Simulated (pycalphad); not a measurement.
All values are pycalphad results on the COST 507 light-alloy database (1999) (1 atm), not direct measurements. The database dates from 1999; later assessments differ in places, in temperatures and in the compounds included. Amounts are mole fractions of atoms.

Problem. Give the equilibrium state of Al-85.46Zn (wt.%) at 252 °C.

Solution. HCP_ZN, fraction 0.684, with 99.49 Zn wt.%; FCC_A1, fraction 0.316, with 21.7 Zn wt.%.

Problem. Give the equilibrium state of Al-85.46Zn (wt.%) at 452 °C.

Solution. LIQUID, fraction 0.962, with 86.3 Zn wt.%; FCC_A1, fraction 0.038, with 57.9 Zn wt.%.

FCC_A1 is fcc; HCP_ZN is hcp (Zn).
